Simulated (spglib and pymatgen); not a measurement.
**CsLuS$_{2}$ in R-3m**

Space group R-3m, hexagonal axes (No. 166); a = b = 3.9880 Å, c = 24.1354 Å, α = β = 90.00°, γ = 120.00°

```tsv
atom	site	symmetry	x	y	z
Cs	3a	-3m	0.0000	0.0000	0.0000
Lu	3b	-3m	0.0000	0.0000	0.5000
S	6c	3m	0.0000	0.0000	0.2259
```

### Question
Expand the sites to the full conventional cell.

### Answer
12 atoms, in fractional coordinates:

```tsv
atom	x	y	z
Cs	0.0000	0.0000	0.0000
Cs	0.3333	0.6667	0.6667
Cs	0.6667	0.3333	0.3333
Lu	0.0000	0.0000	0.5000
Lu	0.3333	0.6667	0.1667
Lu	0.6667	0.3333	0.8333
S	0.0000	0.0000	0.2259
S	0.0000	0.0000	0.7741
S	0.3333	0.6667	0.4408
S	0.3333	0.6667	0.8926
S	0.6667	0.3333	0.1074
S	0.6667	0.3333	0.5592
```

The structure is the DFT-relaxed one (GGA, GGA+U or r2SCAN) of Materials Project entry mp-561619. By spglib and pymatgen, symprec 0.01 Å.
